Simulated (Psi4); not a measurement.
H2Al (SMILES [AlH2]), doublet, geometry from GFN2-xTB (such geometries of metal compounds can be far from the true shape) (the spin is typed, not shown lowest); Psi4 with HF/6-31G**.

Psi4 was given this input:
```
memory 2 GB

molecule {
0 2
Al    0.09151166    0.02167577    0.06206642
H    -0.32072277   -1.44610830   -0.35174611
H    -0.86892878    1.16432324   -0.45511737
}

set {
  basis 6-31g**
  reference uhf
}

energy('scf')
print_variables()
```

The log (banner, timings and long lists left out):

```
   => Loading Basis Set <=

    Name: 6-31G**
    Role: ORBITAL
    Keyword: BASIS

         ---------------------------------------------------------
                                   SCF
               by Justin Turney, Rob Parrish, Andy Simmonett
                          and Daniel G. A. Smith
                              UHF Reference
         ---------------------------------------------------------

  ==> Geometry <==

    Molecular point group: cs
    Full point group: Cs

    Geometry (in Angstrom), charge = 0, multiplicity = 2:

       Center              X                  Y                   Z               Mass
    ------------   -----------------  -----------------  -----------------  -----------------
         AL           0.057639173885     0.011338312188     0.000000000000    26.981538530000
         H           -0.513947194666    -1.461365709228     0.000000000000     1.007825032230
         H           -1.029171443272     1.157815889186     0.000000000000     1.007825032230

  Running in cs symmetry.

  Rotational constants: A =     12.58535  B =      4.69485  C =      3.41931 [cm^-1]
  Rotational constants: A = 377299.26152  B = 140748.10242  C = 102508.30098 [MHz]
  Nuclear repulsion =    8.907670687859879

  Charge       = 0
  Multiplicity = 2
  Electrons    = 15
  Nalpha       = 8
  Nbeta        = 7

  ==> Algorithm <==

  SCF Algorithm Type is DF.
  DIIS enabled.
  MOM disabled.
  Fractional occupation disabled.
  Guess Type is SAD.
  Energy threshold   = 1.00e-06
  Density threshold  = 1.00e-06
  Integral threshold = 1.00e-12

  ==> Primary Basis <==

  Basis Set: 6-31G**
    Blend: 6-31G**
    Number of shells: 14
    Number of basis functions: 29
    Number of Cartesian functions: 29
    Spherical Harmonics?: false
    Max angular momentum: 2

   => Loading Basis Set <=

    Name: (6-31G** AUX)
    Role: JKFIT
    Keyword: DF_BASIS_SCF

  ==> Integral Setup <==

  SCF_SUBTYPE=INCORE selected. In-core MEM_DF algorithm will be used.
  Using in-core AOs.

  ==> MemDFJK: Density-Fitted J/K Matrices <==

    J tasked:                   Yes
    K tasked:                   Yes
    wK tasked:                   No
    Algorithm:                 Core
    Schwarz Cutoff:           1E-12
    Mask sparsity (%):       0.0000
    Fitting Condition:        1E-10

   => Auxiliary Basis Set <=

  Basis Set: (6-31G** AUX)
    Blend: CC-PVDZ-JKFIT
    Number of shells: 54
    Number of basis functions: 180
    Number of Cartesian functions: 180
[...]
   @DF-UHF iter   7:  -243.01102023573276   -1.73213e-07   2.34627e-06 DIIS
   @DF-UHF iter   8:  -243.01102024588880   -1.01560e-08   5.09666e-07 DIIS
  Energy and wave function converged.

  ==> Post-Iterations <==

   @Spin Contamination Metric:   2.381332103E-03
   @S^2 Expected:                7.500000000E-01
   @S^2 Observed:                7.523813321E-01
   @S   Expected:                5.000000000E-01
   @S   Observed:                5.000000000E-01

    Orbital Energies [Eh]
    ---------------------

    Alpha Occupied:

[...]
    Alpha Virtual:

[...]
    Beta Occupied:

[...]
       6Ap    -0.412189

    Beta Virtual:

[...]
      22Ap     3.007813

    Final Occupation by Irrep:
             Ap   App
    DOCC [     6,    1 ]
    SOCC [     1,    0 ]
    NA   [     7,    1 ]
    NB   [     6,    1 ]

  @DF-UHF Final Energy:  -243.01102024588880

   => Energetics <=

    Nuclear Repulsion Energy =              8.9076706878598788
    One-Electron Energy =                -355.6117417149764606
    Two-Electron Energy =                 103.6930507812277824
    Total Energy =                       -243.0110202458888011

  UHF NO Occupations:
  HONO-2 :    5 Ap 1.9997719
  HONO-1 :    6 Ap 1.9990419
  HONO-0 :    7 Ap 1.0000000
  LUNO+0 :    8 Ap 0.0009581
  LUNO+1 :    9 Ap 0.0002281
  LUNO+2 :   10 Ap 0.0000022
  LUNO+3 :    2App 0.0000019

Computation Completed

Properties will be evaluated at   0.000000,   0.000000,   0.000000 [a0]

Properties computed using the SCF density matrix

 Multipole Moments:

 ------------------------------------------------------------------------------------
     Multipole            Electronic (a.u.)      Nuclear  (a.u.)        Total (a.u.)
 ------------------------------------------------------------------------------------

 L = 1.  Multiply by 2.5417464519 to convert [e a0] to [Debye]
 Dipole X            :          1.7949862           -1.5000823            0.2949039
 Dipole Y            :          0.3530952           -0.2950841            0.0580111
 Dipole Z            :          0.0000000            0.0000000            0.0000000
 Magnitude           :                                                    0.3005555

 ------------------------------------------------------------------------------------

  Variable Map:
  ----------------------------------------------------------------------------
[...]
  Array Variable Map:
  ----------------------------------------------------------------------------
[...]
[...]
```
